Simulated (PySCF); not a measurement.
Gas-phase reaction: GeH2 + 3 HF → GeF3 + 5 H

Method: PySCF energies (xtb for GFN2) plus ideal-gas RRHO corrections (1 bar). † marks an energy on the PBE0/def2-TZVP geometry and frequencies; other levels use their own. MP2 freezes the core. Open shells (unrestricted): GeF3 (multiplicity 2), H (multiplicity 2); the rest are closed-shell singlets. GFN2 has no spin-polarisation term. B3LYP is the form with VWN-RPA correlation. Ge: all electrons, no relativistic terms. GeH2, GeF3: computed as isolated molecules; such fragments, hydroxides, amides, oligomers or adducts are transient or little studied in the gas. MP2 isn't extrapolated to the basis-set limit.

```tsv
level	ΔH°(298 K), kJ
B3LYP/def2-TZVP†	?
BLYP/def2-TZVP†	?
GFN2-xTB	?
MP2/def2-SVP†	752
MP2/def2-TZVPP†	821
PBE/def2-SVP	768
LDA/def2-TZVP†	913
```

Some entries are withheld; supply them.


- B3LYP/def2-TZVP†, ΔH°(298 K), kJ: 889
- BLYP/def2-TZVP†, ΔH°(298 K), kJ: 868
- GFN2-xTB, ΔH°(298 K), kJ: 964
